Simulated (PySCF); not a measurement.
Gas-phase reaction: CCl₃ + 4 C₂H₄ ⇌ 3 CH₂Cl + 2 C₃H₅ (allyl)

Computed with PySCF and rigid-rotor harmonic-oscillator thermochemistry at 1 bar. S°(298 K) at PBE0/def2-TZVP differs from the NASA 1993 table for C₃H₅ (allyl) (-17 J/mol/K); whether the harmonic model or the table's entry is off was not settled. † marks an energy on the PBE0/def2-TZVP geometry and frequencies; other levels use their own. MP2 freezes the core. 6-31G* has spherical d functions here. Open shells (unrestricted): CCl₃ (multiplicity 2), CH₂Cl (multiplicity 2), C₃H₅ (allyl) (multiplicity 2); the rest are closed-shell singlets. B3LYP is the form with VWN-RPA correlation. CH₂Cl: computed as isolated molecules; such fragments, hydroxides, amides, oligomers or adducts are transient or little studied in the gas. MP2 isn't extrapolated to the basis-set limit; its ΔH°(298 K) is 443.1 kJ in def2-SVP and 456.4 kJ in def2-TZVPP. The harmonic model lacks anharmonicity and excited electronic states, which grow with temperature; levels with a mode under 35 cm⁻¹ are left out. Warning, point group unlike the PBE0 one: CH₂Cl (B3LYP/6-31G*). Warning, spin contamination: C₃H₅ (allyl) (MP2/def2-TZVPP†).

```json
[
 {"level": "B3LYP/6-31G*", "ΔE electronic, kJ": "361", "ΔH°(298 K), kJ": "337", "ΔS°(298 K), J/K": "105", "ΔG°(1000 K), kJ": "219"},
 {"level": "B3LYP/def2-TZVP†", "ΔE electronic, kJ": "377", "ΔH°(298 K), kJ": "352", "ΔS°(298 K), J/K": "77", "ΔG°(1000 K), kJ": "263"},
 {"level": "M06-2X/def2-TZVP†", "ΔE electronic, kJ": "419", "ΔH°(298 K), kJ": "394", "ΔS°(298 K), J/K": "77", "ΔG°(1000 K), kJ": "305"},
 {"level": "MP2/def2-TZVPP†", "ΔE electronic, kJ": "481", "ΔH°(298 K), kJ": "456", "ΔS°(298 K), J/K": "77", "ΔG°(1000 K), kJ": "367"},
 {"level": "PBE/def2-SVP", "ΔE electronic, kJ": "382", "ΔH°(298 K), kJ": "360", "ΔS°(298 K), J/K": "83", "ΔG°(1000 K), kJ": "266"},
 {"level": "PBE/def2-TZVP†", "ΔE electronic, kJ": "382", "ΔH°(298 K), kJ": "357", "ΔS°(298 K), J/K": "77", "ΔG°(1000 K), kJ": "267"},
 {"level": "PBE0/def2-SVP†", "ΔE electronic, kJ": "351", "ΔH°(298 K), kJ": "326", "ΔS°(298 K), J/K": "77", "ΔG°(1000 K), kJ": "237"}
]
```
ΔH° is lowest at PBE0/def2-SVP† and highest at MP2/def2-TZVPP†. No reference value is set beside these.
